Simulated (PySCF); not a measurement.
Gas-phase reaction: ZnCH₃ + 3 CH + 2 CHF → ZnF₂ + 2 C₃H₄ (cyclic)

Energies from PySCF, thermal terms from the rigid-rotor harmonic-oscillator model, ideal gas at 1 bar. † marks an energy on the PBE0/def2-TZVP geometry and frequencies; other levels use their own. 6-31G* has spherical d functions here. Open shells (unrestricted): ZnCH₃ (multiplicity 2), CH (multiplicity 2); the rest are closed-shell singlets. Spin-orbit splitting is ignored; it lowers the true energy and changes the entropy of CH. B3LYP is the form with VWN-RPA correlation. Zn: all electrons, no relativistic terms. ZnCH₃, CHF: computed as isolated molecules; such fragments, hydroxides, amides, oligomers or adducts are transient or little studied in the gas. Warning, spin contamination: CH (B3LYP/def2-TZVP†, BLYP/def2-TZVP†, M06-2X/def2-TZVP†, PBE/def2-TZVP†, PBE0/def2-TZVP, LDA/def2-TZVP†, ωB97X-V/def2-TZVP†).

| level | ΔH°(298 K), kJ |
|---|---|
| B3LYP/6-31G* | ___ |
| B3LYP/def2-TZVP† | -2165 |
| BLYP/def2-TZVP† | ___ |
| M06-2X/def2-TZVP† | -2256 |
| PBE/def2-TZVP† | -2309 |
| PBE0/def2-TZVP | ___ |
| LDA/def2-TZVP† | ___ |
| ωB97X-V/def2-TZVP† | -2233 |

Question: Fill in the missing entries.

Answer: 
- B3LYP/6-31G*, ΔH°(298 K), kJ: -2230
- BLYP/def2-TZVP†, ΔH°(298 K), kJ: -2143
- PBE0/def2-TZVP, ΔH°(298 K), kJ: -2281
- LDA/def2-TZVP†, ΔH°(298 K), kJ: -2610
